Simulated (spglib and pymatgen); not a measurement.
Space group P-6m2 (No. 187); a = b = 3.787 Å, c = 3.867 Å, α = β = 90.00°, γ = 120.00°

| atom | site | symmetry | x | y | z |
|---|---|---|---|---|---|
| Er | 1a | -6m2 | 0.0000 | 0.0000 | 0.0000 |
| H | 1c | -6m2 | 0.3333 | 0.6667 | 0.0000 |
| Se | 1f | -6m2 | 0.6667 | 0.3333 | 0.5000 |

Problem. Describe the stacking of atomic layers parallel to (101) and the surface mesh of an ideal cut.

Solution. Surface mesh 3.787 Å × 5.413 Å, angle 110.5°, area 19.20 Å². The stacking repeats (up to a lateral shift) every 2.501 Å. Layers (atoms within 0.1 Å grouped), per mesh:

```json
[
 {"layer": "1", "height (Å)": "0.00", "atoms": "Er", "gap to next (Å)": "0.42"},
 {"layer": "2", "height (Å)": "0.42", "atoms": "Se", "gap to next (Å)": "0.42"},
 {"layer": "3", "height (Å)": "0.83", "atoms": "H", "gap to next (Å)": "1.67"}
]
```

Coordinates from mp-1206742 of the Materials Project (computed, not measured). Worked out with spglib and pymatgen to 0.01 Å.
